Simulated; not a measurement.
Diatomics of Na, each in the spin that came lowest. No spin–orbit coupling or, up to Kr, relativity; singlets restricted; seven-point fits.

The comparison level is CCSD(T)/def2-QZVPP. Inner cores are frozen. It is one level among others.

Computed with the unnamed code.

| system | CCSD/def2-TZVPP | B2PLYP/def2-TZVPP | r2SCAN/def2-TZVPP | CCSD/def2-QZVPP | CCSD(T)/def2-QZVPP |
|---|---|---|---|---|---|
| NaLi (2S+1 = 1) | 251 | 253 | 247 | 254 | 253 |
| NaCl (2S+1 = 1) | 365 | 366 | 364 | 372 | 372 |
| NaF (2S+1 = 1) | 548 | 541 | 538 | 548 | 544 |
| NaC (2S+1 = 4) | 446 | 437 | 432 | 457 | (withheld) |
| Na2 (2S+1 = 1) | 162 | 163 | 157 | 166 | 165 |
| NaSi (2S+1 = 4) | 261 | 256 | 257 | 266 | (withheld) |

Problem. Values are the harmonic frequency ω_e in cm⁻¹. Complete the blanks.

Solution. 
- NaSi (2S+1 = 4), CCSD(T)/def2-QZVPP: 267
- NaC (2S+1 = 4), CCSD(T)/def2-QZVPP: 454

Coupled-cluster runs raised doubts (unstable or contaminated determinant, T1, other roots) for NaLi (2S+1 = 1), Na2 (2S+1 = 1).
